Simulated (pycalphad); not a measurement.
Phase fractions of Mg-0.52Al-23.16Cu (at.%)

Source of the numbers: pycalphad with the COST 507 light-alloy database (1999); pressure 1 atm. The data set is of 1999 and partly superseded. Amounts are mole fractions of atoms. Kinetics are ignored, which matters at the lower temperatures.

```csv
T (K),LIQUID,CUMG2,HCP_A3,LAVES_C15
810,1.000,-,-,-
770,___,___,-,-
730,-,0.658,0.316,0.026
690,-,0.659,0.316,0.026
650,-,0.659,0.315,0.025
610,-,0.660,0.315,0.025
570,-,0.660,0.315,0.025
530,-,0.661,0.315,0.025
490,-,0.661,0.314,0.025
450,-,0.662,0.314,0.024
410,-,0.662,0.314,0.024
370,-,0.663,0.313,0.024
```

Fill in the missing entries.


- 770, LIQUID: 0.665
- 770, CUMG2: 0.335

Database names, with the compositions (at.%) that they take in these runs: CUMG2: Mg 67 Cu 33; LAVES_C15: Cu 45-47 Mg 33 Al 19-22. HCP_A3 is hcp.
